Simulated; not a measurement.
**Decaying states in the gap of Y2TeSO**

A new crystal, Y2TeSO: structure, gap and complex bands. It is built by putting Te for part of the O in the Y2SO2 structure of space group P-3m1, with the volume rescaled by atomic radii. The parent structure comes from the Materials Project.

Calculated with an electronic-structure code; r2SCAN DFT, plane waves, PAW files, in the first sound run; inputs show where later runs differ.

The structure was built from a prototype and need not be the compound's stable phase.

## 1. The starting structure

It takes space group P3m1 (No. 156, trigonal). The conventional cell has a = 4.005 Å, b = 4.005 Å, c = 6.968 Å, α = 90.00°, β = 90.00°, γ = 120.00°. Nearest to Y lie 3 O at 2.39 Å and 1 Te at 2.42 Å and 3 S at 3.04 Å. Nearest to Y lie 3 Te at 2.39 Å and 1 O at 2.42 Å and 3 S at 3.04 Å. S has 6 Y at 3.04 Å nearest. Nearest to O lie 4 Y at 2.39 to 2.42 Å. Nearest to Te lie 4 Y at 2.39 to 2.42 Å. It derives from Y2SO2. Te for part of the O in the Y2SO2 structure of space group P-3m1. Farther neighbours and most contacts between anions are not listed.

## 2. Relaxing the new crystal

The substituted atoms don't fit the parent's cell, so cell and atoms relax together. A small smearing keeps the run stable in case the gap closes on the way.

File input.yaml:

```yaml
crystal:
  lattice:
    - [4.0049379622, 0.0, 0.0]
    - [-2.0024689811, 3.4683780158, 0.0]
    - [0.0, 0.0, 6.9684979552]
  atoms:
    - { symbol: "Y", position: [0.6666666667, 0.3333333333, 0.71722436] }
    - { symbol: "Y", position: [0.3333333333, 0.6666666667, 0.28277564] }
    - { symbol: S, position: [0.0, 0.0, 0.0] }
    - { symbol: O, position: [0.3333333333, 0.6666666667, 0.62951527] }
    - { symbol: Te, position: [0.6666666667, 0.3333333333, 0.37048473] }
kpoints:
  mp_grid: { grid: [6, 6, 4] }
scf:
  occupations: { method: gaussian, width: 0.03 }
hamiltonian:
  xc: r2scan
output:
  forces: true
  stress: true
relax:
  f_tol: 0.02
  max_steps: 60
  cell: {}
```

On the command line:

```console
$ dft run input.yaml --threads 2 --pin off --max-ram 4096MiB --backend cpu --events-out ev --progress --plain --runs-dir out
```

Numbers of over 12 decimals in the logs are rounded to 6 here.

The program printed:

```text
Engine: dft, x86_64-unknown-linux-gnu
Pseudopotentials: kind: paw
Pseudopotential: Y, paw, valence charge 11, recommended cutoff 500 eV (meta_gga), Y.paw
Pseudopotential: S, paw, valence charge 6, recommended cutoff 500 eV (meta_gga), S.paw
Pseudopotential: O, paw, valence charge 6, recommended cutoff 500 eV (meta_gga), O.paw
Pseudopotential: Te, paw, valence charge 16, recommended cutoff 500 eV (meta_gga), Te.paw
Functional definition: r2SCAN
  parameter k0 = 0.174
  parameter k1 = 0.065
  parameter a1 = 4.9479
  exchange = r2scan_x(k0 = k0, k1 = k1, a1 = a1)
  correlation = r2scan_c
Crystal: 5 atoms, lattice volume = 96.797 Å³
Basis set: ecut = 500 eV, 2479 PW (Γ), exchange–correlation on 120×120×216 points (64 copies of the dense FFT grid, shifted against one another)
Bands: 30, of which v1, the nominal top of the filled ones, is band 25 counted from 1 (24 counted from 0)
Symmetry: 6 space group operations
Space group: P3m1 (ITA 156), of the structure as read, at distance tolerance 4.6e-5 Å
k-points: 24 of 144 (time reversal used)
Non-local potential: Y, projectors of the file, l = 0: 3, l = 1: 2, l = 2: 2, l = 3: 1
Non-local potential: S, projectors of the file, l = 0: 2, l = 1: 2, l = 2: 2
Non-local potential: O, projectors of the file, l = 0: 2, l = 1: 2, l = 2: 1
Non-local potential: Te, projectors of the file, l = 0: 2, l = 1: 2, l = 2: 2, l = 3: 2
PAW form: soft (Blöchl's): semilocal exchange-correlation on the pseudo side does not see the compensation charge
PAW frozen core: Y, regenerated for the run's functional (the file was generated under x = pbe(κ = 0.804, μ = 0.219515), c = pbe(β = 0.066725))
PAW frozen core: S, regenerated for the run's functional (the file was generated under x = pbe(κ = 0.804, μ = 0.219515), c = pbe(β = 0.066725))
PAW frozen core: O, regenerated for the run's functional (the file was generated under x = pbe(κ = 0.804, μ = 0.219515), c = pbe(β = 0.066725))
PAW frozen core: Te, regenerated for the run's functional (the file was generated under x = pbe(κ = 0.804, μ = 0.219515), c = pbe(β = 0.066725))
PAW one-centre angular grid: Y, 590 points (default); XC on 160 Gauss nodes
PAW one-centre angular grid: S, 302 points (default); XC on 160 Gauss nodes
PAW one-centre angular grid: O, 302 points (default); XC on 160 Gauss nodes
PAW one-centre angular grid: Te, 590 points (default); XC on 160 Gauss nodes
Initial density: superposition of atomic densities (neutral atoms: chi_scale 0, normalization atom), corrected by the library's trained network
Initial wavefunctions: pseudopotential atomic-orbital guess
Functional: x = r2scan, c = r2scan; τ floored in thin density (d = 2e-4 eV/Å³)
SCF iter   1: F=—  HF=-16190.352973 eV  |F-HF|=—  |Δ(HF+E_count)|=         —  Δρ=7.93e-3  dr2=1.10e-1  dr2_τ=1.16e-1  ethr=1.77e-3  ⟨swp⟩=6.3  Hψ=3387  notcnv=0
preconditioner: auto → Resta (q_TF=auto, 2.444 Å⁻¹)  ε∞=5.0  [insulator: Δε(μ)=1.788 eV  Ē_g=9.282 eV  σ=0.030 eV  W_gap=1.00  n_scr=22 (ndim 8)  ℏωp=18.5 eV  f_vac=0.006  D(μ)=0.00/eV (n_scr^D=0)  ε∞_Penn≈5.0]
SCF iter   2: F=—  HF=-16190.548454 eV  |F-HF|=—  |Δ(HF+E_count)|=   1.95e-1  Δρ=4.53e-3  dr2=2.26e-2  dr2_τ=1.45e-3  ethr=2.19e-4  ⟨swp⟩=3.0  Hψ=1489  notcnv=0  defer=24
SCF iter   3: F=—  HF=-16190.546696 eV  |F-HF|=—  |Δ(HF+E_count)|=   1.76e-3  Δρ=1.38e-3  dr2=1.94e-3  dr2_τ=2.66e-4  ethr=4.52e-5  ⟨swp⟩=3.0  Hψ=1226  notcnv=0
automatic band count: iteration 3 solves 29 bands in place of 30: the levels show a gap, and the empty bands left out lie too high to hold charge; the band table lists the bands solved (type scf.n_extra_bands for more)
SCF iter   4: F=—  HF=-16190.546749 eV  |F-HF|=—  |Δ(HF+E_count)|=   5.31e-5  Δρ=7.01e-4  dr2=4.63e-4  dr2_τ=6.52e-5  ethr=3.88e-6  ⟨swp⟩=2.0  Hψ=1019  notcnv=0
SCF iter   5: F=—  HF=-16190.546712 eV  |F-HF|=—  |Δ(HF+E_count)|=   3.77e-5  Δρ=2.21e-4  dr2=5.13e-5  dr2_τ=4.34e-6  ethr=9.26e-7  ⟨swp⟩=2.0  Hψ=983  notcnv=0
SCF iter   6: F=—  HF=-16190.546713 eV  |F-HF|=—  |Δ(HF+E_count)|=   1.31e-6  Δρ=4.67e-5  dr2=3.41e-6  dr2_τ=2.13e-7  ethr=1.03e-7  ⟨swp⟩=2.0  Hψ=984  notcnv=0
SCF iter   7: F=—  HF=-16190.546713 eV  |F-HF|=—  |Δ(HF+E_count)|=   4.13e-7  Δρ=1.35e-5  dr2=2.67e-7  dr2_τ=1.21e-8  ethr=6.82e-9  ⟨swp⟩=2.0  Hψ=996  notcnv=0
SCF iter   8: F=-16190.546714 eV  HF=-16190.546714 eV  |F-HF|=3.35e-10  |Δ(HF+E_count)|=   8.68e-8  Δρ=2.71e-6  dr2=1.06e-8  dr2_τ=9.61e-10  ethr=2.00e-10  ⟨swp⟩=5.0  Hψ=2637  notcnv=0
SCF 1 converged in 8 iterations: F = -16190.546714 eV  dr2 = 1.06e-8
  greatest PAW one-centre occupation: 0.998 electrons in one spin orbital (limit 2), on the Te atom at site 4 (counted from 0), in its partial waves of l = 2
relax step   1: F+E_penalty+E_count = -16190.54671353 eV  Δ(F+E_penalty+E_count) = +0.000e0 eV  max|allowed force component| = 8.302e0 eV/Å  Δτ_max = 0.0000 Å  P = +37.814 GPa  Ω = 96.797 Å³  (8 SCF iters, dr2 threshold 1.00e-7 eV, accepted)
Crystal: 5 atoms, lattice volume = 105.223 Å³
Basis set: ecut = 500 eV, 2635 PW (Γ), exchange–correlation on 120×120×216 points (64 copies of the dense FFT grid, shifted against one another)
Initial density: handed on by an earlier stage of this run
Initial wavefunctions: those handed on with the density
iter 1 solved again at ethr=7.49e-4 eV; its pass at ethr=3.10e-3 eV (dr2=3.74e-1 eV) is discarded
SCF iter   1: F=—  HF=-16193.142003 eV  |F-HF|=—  |Δ(HF+E_count)|=         —  Δρ=1.58e-2  dr2=3.79e-1  dr2_τ=3.42e0  ethr=7.49e-4  ⟨swp⟩=1.2  Hψ=4161  notcnv=0
automatic band count: iteration 1 solves 29 bands in place of 30: the levels show a gap, and the empty bands left out lie too high to hold charge; the band table lists the bands solved (type scf.n_extra_bands for more)
preconditioner: auto → Resta (q_TF=auto, 2.410 Å⁻¹)  ε∞=5.2  [insulator: Δε(μ)=2.452 eV  Ē_g=8.639 eV  σ=0.030 eV  W_gap=1.00  n_scr=22 (ndim 8)  ℏωp=17.7 eV  f_vac=0.023  D(μ)=0.00/eV (n_scr^D=0)  ε∞_Penn≈5.2]
SCF iter   2: F=—  HF=-16193.764394 eV  |F-HF|=—  |Δ(HF+E_count)|=   6.22e-1  Δρ=8.40e-3  dr2=7.36e-2  dr2_τ=5.60e-3  ethr=7.49e-4  ⟨swp⟩=3.2  Hψ=1494  notcnv=0
SCF iter   3: F=—  HF=-16193.759678 eV  |F-HF|=—  |Δ(HF+E_count)|=   4.72e-3  Δρ=4.08e-3  dr2=1.99e-2  dr2_τ=2.34e-3  ethr=1.47e-4  ⟨swp⟩=3.2  Hψ=1184  notcnv=0
SCF iter   4: F=—  HF=-16193.757246 eV  |F-HF|=—  |Δ(HF+E_count)|=   2.43e-3  Δρ=1.54e-3  dr2=2.91e-3  dr2_τ=3.42e-4  ethr=3.98e-5  ⟨swp⟩=2.0  Hψ=1177  notcnv=0
SCF iter   5: F=—  HF=-16193.757320 eV  |F-HF|=—  |Δ(HF+E_count)|=   7.36e-5  Δρ=4.55e-4  dr2=2.92e-4  dr2_τ=1.58e-5  ethr=5.81e-6  ⟨swp⟩=2.0  Hψ=1018  notcnv=0
[...]
relax step   7: F+E_penalty+E_count = -16198.42261268 eV  Δ(F+E_penalty+E_count) = -2.427e-1 eV  max|allowed force component| = 5.124e-1 eV/Å  Δτ_max = 0.1561 Å  P = -1.403 GPa  Ω = 117.436 Å³  energy of the carried Pulay correction = -5.497e-3 eV  (8 SCF iters, dr2 threshold 5.00e-7 eV, accepted)
relax step   8: F+E_penalty+E_count = -16198.48503936 eV  Δ(F+E_penalty+E_count) = -6.243e-2 eV  max|allowed force component| = 6.448e-1 eV/Å  Δτ_max = 0.0706 Å  P = -1.953 GPa  Ω = 118.386 Å³  energy of the carried Pulay correction = -5.725e-3 eV  (7 SCF iters, dr2 threshold 5.00e-7 eV, accepted)
relax step   9: F+E_penalty+E_count = -16198.54942628 eV  Δ(F+E_penalty+E_count) = -6.439e-2 eV  max|allowed force component| = 2.582e-1 eV/Å  Δτ_max = 0.1067 Å  P = -0.924 GPa  Ω = 116.209 Å³  energy of the carried Pulay correction = -5.199e-3 eV  (7 SCF iters, dr2 threshold 5.00e-7 eV, accepted)
relax step  10: F+E_penalty+E_count = -16198.56517279 eV  Δ(F+E_penalty+E_count) = -1.575e-2 eV  max|allowed force component| = 1.450e-1 eV/Å  Δτ_max = 0.0539 Å  P = +0.732 GPa  Ω = 114.642 Å³  energy of the carried Pulay correction = -4.815e-3 eV  (7 SCF iters, dr2 threshold 5.00e-7 eV, accepted)
relax step  11: F+E_penalty+E_count = -16198.56918626 eV  Δ(F+E_penalty+E_count) = -4.013e-3 eV  max|allowed force component| = 8.272e-2 eV/Å  Δτ_max = 0.0158 Å  P = +0.020 GPa  Ω = 115.471 Å³  energy of the carried Pulay correction = -5.019e-3 eV  (6 SCF iters, dr2 threshold 5.00e-7 eV, accepted)
relax step  12: F+E_penalty+E_count = -16198.56948828 eV  Δ(F+E_penalty+E_count) = -3.020e-4 eV  max|allowed force component| = 5.041e-2 eV/Å  Δτ_max = 0.0055 Å  P = -0.042 GPa  Ω = 115.408 Å³  energy of the carried Pulay correction = -5.004e-3 eV  (5 SCF iters, dr2 threshold 4.28e-7 eV, accepted)
relax step  13: F+E_penalty+E_count = -16198.56963786 eV  Δ(F+E_penalty+E_count) = -1.496e-4 eV  max|allowed force component| = 4.680e-3 eV/Å  Δτ_max = 0.0025 Å  P = -0.000 GPa  Ω = 115.418 Å³  energy of the carried Pulay correction = -5.006e-3 eV  (4 SCF iters, dr2 threshold 1.59e-7 eV, accepted)
relax step  14: F+E_penalty+E_count = -16198.59776877 eV  Δ(F+E_penalty+E_count) = -2.813e-2 eV  max|allowed force component| = 3.973e-3 eV/Å  Δτ_max = 0.0000 Å  P = +0.278 GPa  Ω = 115.418 Å³  stress off target by 7.11e-1 GPa  SCF on the basis re-selected at this cell (its energy is not comparable with the rows above)  (8 SCF iters)
relax step  15: F+E_penalty+E_count = -16198.59916242 eV  Δ(F+E_penalty+E_count) = -1.394e-3 eV  max|allowed force component| = 9.316e-3 eV/Å  Δτ_max = 0.0026 Å  P = +0.104 GPa  Ω = 115.748 Å³  energy of the carried Pulay correction = -6.914e-5 eV  (5 SCF iters, dr2 threshold 5.00e-7 eV, accepted)
relax step  16: F+E_penalty+E_count = -16198.59918944 eV  Δ(F+E_penalty+E_count) = -2.702e-5 eV  max|allowed force component| = 7.117e-3 eV/Å  Δτ_max = 0.0027 Å  P = -0.048 GPa  Ω = 116.003 Å³  energy of the carried Pulay correction = -1.322e-4 eV  (6 SCF iters, dr2 threshold 8.27e-8 eV, accepted)
relax step  17: F+E_penalty+E_count = -16198.59924129 eV  Δ(F+E_penalty+E_count) = -5.185e-5 eV  max|allowed force component| = 8.880e-4 eV/Å  Δτ_max = 0.0010 Å  P = +0.001 GPa  Ω = 115.935 Å³  energy of the carried Pulay correction = -1.130e-4 eV  (6 SCF iters, dr2 threshold 1.43e-8 eV, accepted)
iter 1 solved again at ethr=1.54e-7 eV; its pass at ethr=3.10e-3 eV (dr2=7.70e-5 eV) is discarded
SCF iter   1: F=—  HF=-16198.599329 eV  |F-HF|=—  |Δ(HF+E_count)|=         —  Δρ=3.22e-5  dr2=3.51e-8  dr2_τ=1.12e-7  ethr=1.54e-7  ⟨swp⟩=3.9  Hψ=5226  notcnv=0
eigensolver tolerance schedule: the retry pair's looser diagonalisation over-reported the residual by 2194.88 of it (diagonalisation noise at 0.12 of the residual, at the tolerance the schedule requests for it); recorded, not acted on — ethr = c·dr2/N_el stays at c = 1.0e-1
preconditioner: auto → Resta (q_TF=auto, 2.371 Å⁻¹)  ε∞=5.4  [insulator: Δε(μ)=0.681 eV  Ē_g=7.727 eV  σ=0.030 eV  W_gap=1.00  n_scr=36 (ndim 8)  ℏωp=16.2 eV  f_vac=0.017  D(μ)=0.00/eV (n_scr^D=0)  ε∞_Penn≈5.4]
SCF iter   2: F=—  HF=-16198.599336 eV  |F-HF|=—  |Δ(HF+E_count)|=   6.93e-6  Δρ=1.63e-5  dr2=9.26e-9  dr2_τ=1.25e-7  ethr=7.01e-11  ⟨swp⟩=3.0  Hψ=1535  notcnv=0
SCF iter   3: F=—  HF=-16198.599338 eV  |F-HF|=—  |Δ(HF+E_count)|=   1.93e-6  Δρ=8.76e-7  dr2=4.40e-10  dr2_τ=3.21e-10  ethr=1.85e-11  ⟨swp⟩=2.0  Hψ=1296  notcnv=0
SCF iter   4: F=—  HF=-16198.599338 eV  |F-HF|=—  |Δ(HF+E_count)|=   2.10e-9  Δρ=3.00e-7  dr2=8.67e-11  dr2_τ=1.87e-11  ethr=1.00e-12  ⟨swp⟩=5.0  Hψ=2753  notcnv=0
SCF iter   5: F=-16198.599338 eV  HF=-16198.599338 eV  |F-HF|=7.28e-12  |Δ(HF+E_count)|=  6.55e-11  Δρ=1.50e-7  dr2=2.71e-11  dr2_τ=2.87e-12  ethr=1.00e-12  ⟨swp⟩=5.0  Hψ=2440  notcnv=0
SCF 18 converged in 5 iterations: F = -16198.599338 eV  dr2 = 2.71e-11
relax step  18: F+E_penalty+E_count = -16198.59933758 eV  Δ(F+E_penalty+E_count) = -9.628e-5 eV  max|allowed force component| = 8.810e-4 eV/Å  Δτ_max = 0.0000 Å  P = +0.001 GPa  Ω = 115.935 Å³  stress off target by 2.12e-3 GPa  SCF on the basis re-selected at this cell (its energy is not comparable with the rows above)  (5 SCF iters)
basis re-selected at this cell: Δ(F+E_penalty+E_count) = -9.628e-5 eV, ΔP = -0.000 GPa vs the last step (what re-selecting the basis moved, of the pressure what is left beyond the Pulay correction that the steps carried, after the strain that the cell walked since its last selection, with what the two solves' SCF thresholds leave and, on support functions, any second-order correction that the steps lacked; it is no m [...]
SCF converged after 5 iterations
Free energy (F): -16198.599338 eV
Harris-Foulkes:  -16198.599338 eV  (|F-HF|=7.28e-12)
Internal energy: -16198.599338 eV  (E = F + TS)
E sigma→0 (E₀):  -16198.599338 eV
Fermi energy:    9.782015 eV
--- Per-component energies (eV) ---
  E_band       = -502.024666
  E_kinetic    = 1074.857415
  E_local      = -2982.527171  (includes V_loc(G=0)·N_el)
  E_nonlocal   = -135.868595
  E_hartree    = 1396.821787
  E_xc         = -620.771913
  E_vxc        = -761.597370  (∫ρ·V_xc dr)
  E_paw        = -11139.182970  (= ΣΔE_a)
  E_vpaw       = -532.854046  (= ΣTr[D̂ρ^β])
  E_aug_tail   = 0.000968  (compensation charges beyond the density's cutoff)
  E_vtau       = 42.320465  (kinetic-family band-sum trace: ∫τ·v_τ [+ j·A + Jᵃ·Aᵃ] dr)
  E_ewald      = -3791.764099
  E_core_change = -0.164759  (= ΣΔE_core)
  E_smearing   = -0.000000  (= −TS)
  E_closure    = -0.000000  (closes the sum)
  Σ components = -16198.599338   (vs F -16198.599338, Δ=0.00e0)
--- Forces (eV/Å), atoms counted from 1 ---
  atom   1  Y     -0.00000000    -0.00000000     0.00085907
  atom   2  Y     -0.00000000    -0.00000000    -0.00085910
  atom   3  S     -0.00000000    -0.00000000     0.00052219
  atom   4  O      0.00000000     0.00000000    -0.00087905
  atom   5  Te     0.00000000     0.00000000     0.00036647
  max |Σ_I F_I| component: 9.58e-6 eV/Å
--- Stress (GPa, compression-positive) ---
        0.001945      -0.000000      -0.000000
       -0.000000       0.001945      -0.000000
       -0.000000      -0.000000      -0.002115
  P = ⅓ Tr σ = 0.0006 GPa (0.006 kbar)
--- Relaxed structure (16 steps of the walk, 16 accepted, 2 SCFs on fresh bases) ---
  F+E_penalty+E_count = -16198.59933758 eV   max|allowed force component| = 8.810e-4 eV/Å   (the final SCF, on the basis selected at the relaxed cell)
  cell:  # Å, volume = 115.9346 Å³
    - [3.912074, 0, 0]
    - [-1.956037, 3.387956, 2.978610803706859e-17]
    - [0, 5.984481276341792e-17, 8.747181]
  atoms:
    - { symbol: Y, position: [0.666667, 0.333333, 0.746586] }
    - { symbol: Y, position: [0.333333, 0.666667, 0.164222] }
    - { symbol: S, position: [-5.584704723027661e-19, -1.1169409446055322e-18, -0.015022] }
    - { symbol: O, position: [0.333333, 0.666667, 0.720590] }
    - { symbol: Te, position: [0.666667, 0.333333, 0.383624] }
```

Wall time 97 s (2 threads of Intel Xeon Platinum 8488C (Sapphire Rapids), shared host); peak memory 0.69 GiB.

The steps of the relaxation:

```tsv
step	energy less that of the first step (eV)	largest force component (eV/Å)	pressure (GPa)	volume (Å³)
1	0.0000	8.3018	37.81	96.80
2	-3.2107	4.2045	17.37	105.22
3	-4.8886	2.8491	4.54	113.18
4	-5.8886	2.3330	-1.17	117.13
5	-6.8625	1.8484	-3.20	118.58
6	-7.6332	0.8298	-2.43	117.38
7	-7.8759	0.5124	-1.40	117.44
8	-7.9383	0.6448	-1.95	118.39
9	-8.0027	0.2582	-0.92	116.21
10	-8.0185	0.1450	0.73	114.64
11	-8.0225	0.0827	0.02	115.47
12	-8.0228	0.0504	-0.04	115.41
13	-8.0229	0.0047	0.00	115.42
14*	-8.0511	0.0040	0.28	115.42
15	-8.0524	0.0093	0.10	115.75
16	-8.0525	0.0071	-0.05	116.00
17	-8.0525	0.0009	0.00	115.93
18*	-8.0526	0.0009	0.00	115.93
```

Relaxation steps marked * repeat the geometry before them on a plane-wave basis chosen anew for their cell, so energy and pressure can jump there.

The run keeps the 6 symmetry operations that it works with, so distortions that break them were not tested.

```tsv
cell as run	before	after	change
a (Å)	4.005	3.912	-2.3 %
b (Å)	4.005	3.912	-2.3 %
c (Å)	6.968	8.747	+25.5 %
volume (Å³/atom)	19.36	23.19	+19.8 %
```

The atoms that moved most (Å, as changes of fractional coordinates times the final cell):

```tsv
atom	dx	dy	dz	length
Y2	0.000	0.000	-1.037	1.037
O4	0.000	0.000	0.797	0.797
Y1	0.000	0.000	0.257	0.257
S3	0.000	0.000	-0.131	0.131
Te5	0.000	0.000	0.115	0.115
```

The relaxed structure:

```xyz
5
Lattice="3.9121 0.0000 0.0000 -1.9560 3.3880 0.0000 0.0000 0.0000 8.7472" Properties=species:S:1:pos:R:3 pbc="T T T"
Y     1.9560    1.1293    6.5305
Y     0.0000    2.2586    1.4365
S     0.0000    0.0000   -0.1314
O     0.0000    2.2586    6.3031
Te    1.9560    1.1293    3.3556
```

Numbers from this step:

```yaml
free_energy: -16198.5993 eV
fermi_energy: 9.782 eV
pressure: 5.92e-4 GPa
```

The largest force component on a free atom ends at 8.8e-4 eV/Å.

[end of part 1 of 3]

[Logs are printed without paths, hosts, clocks, repeated set-up lines and the standing remarks that a program may print on its own settings, such as how far it seeks lower states.]

[Hosts, paths, dates, database ids (printed as entryN), source tags and the programs' standing remarks are cut or masked in the printed files.]

[New means built here by substitution; the compound itself may be known and measured.]
